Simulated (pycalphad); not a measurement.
An equivalent pycalphad script:

```python
from pycalphad import Database, equilibrium, calculate, variables as v
import numpy as np
db = Database('COST507.tdb')
comps = ['TA', 'TI', 'VA']
phases = ['BCC_A2', 'HCP_A3', 'LIQUID']
eq = equilibrium(db, comps, phases, {v.X('TI'): 0.434, v.T: np.arange(3500, 499, -75), v.P: 101325, v.N: 1}, output=['HM', 'SM'])
```

CALPHAD calculation (pycalphad, COST 507 light-alloy database (1999)), 1 atm. The data set is of 1999 and partly superseded. Amounts are mole fractions of atoms. Kinetics are ignored, which matters at the lower temperatures.

Results at three of the temperatures:

```
T = 3275.00 K, P = 101325 Pa, N = 1 mol of atoms
G = -288060 J/mol, H = 131165 J/mol, S = 128.01 J/(mol K)  (SER reference)
chemical potentials (J/mol): Ta -287076, Ti -289342
phase             fraction      x(Ta)      x(Ti)
LIQUID              1.0000     0.5660     0.4340
```

```
T = 3050.00 K, P = 101325 Pa, N = 1 mol of atoms
G = -259604 J/mol, H = 121325 J/mol, S = 124.89 J/(mol K)  (SER reference)
chemical potentials (J/mol): Ta -258806, Ti -260646
phase             fraction      x(Ta)      x(Ti)
LIQUID              1.0000     0.5660     0.4340
```

```
T = 1700.00 K, P = 101325 Pa, N = 1 mol of atoms
G = -113124 J/mol, H = 45408 J/mol, S = 93.25 J/(mol K)  (SER reference)
chemical potentials (J/mol): Ta -118316, Ti -106352
phase             fraction      x(Ta)      x(Ti)
BCC_A2              1.0000     0.5660     0.4340
```

Changes of the phase set, refined by bisection:

| T (°C) | phases above | phases below |
|---|---|---|
| 2342.6 | liquid | bcc + liquid |
| 2129.7 | bcc + liquid | bcc |
| 582.0 | bcc | bcc + hcp |

BCC_A2 is bcc.
